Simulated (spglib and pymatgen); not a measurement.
Space group R-3m, hexagonal axes (No. 166); a = b = 4.0439 Å, c = 48.9213 Å, α = β = 90.00°, γ = 120.00°

```tsv
atom	site	symmetry	x	y	z
Sm	6c	3m	0.0000	0.0000	0.4018
Sm	6c	3m	0.0000	0.0000	0.2008
Eu	3a	-3m	0.0000	0.0000	0.0000
S	6c	3m	0.0000	0.0000	0.2985
S	3b	-3m	0.0000	0.0000	0.5000
S	6c	3m	0.0000	0.0000	0.1004
```

Q: What layers does a cut along (001) meet, and what is the surface unit cell?

A: Surface mesh 4.044 Å × 4.044 Å, angle 120.0°, area 14.16 Å². The stacking repeats (up to a lateral shift) every 16.307 Å. Layers (atoms within 0.1 Å grouped), per mesh:

| layer | height (Å) | atoms | gap to next (Å) |
|---|---|---|---|
| 1 | 0.00 | S | 1.65 |
| 2 | 1.65 | Sm | 1.56 |
| 3 | 3.21 | S | 1.57 |
| 4 | 4.78 | Sm | 1.67 |
| 5 | 6.45 | S | 1.67 |
| 6 | 8.12 | Sm | 1.57 |
| 7 | 9.70 | S | 1.56 |
| 8 | 11.26 | Sm | 1.65 |
| 9 | 12.90 | S | 1.70 |
| 10 | 14.60 | Eu | 1.70 |

Structure: Materials Project mp-1219173, relaxed with DFT. (spglib and pymatgen; tolerance 0.01 Å.)
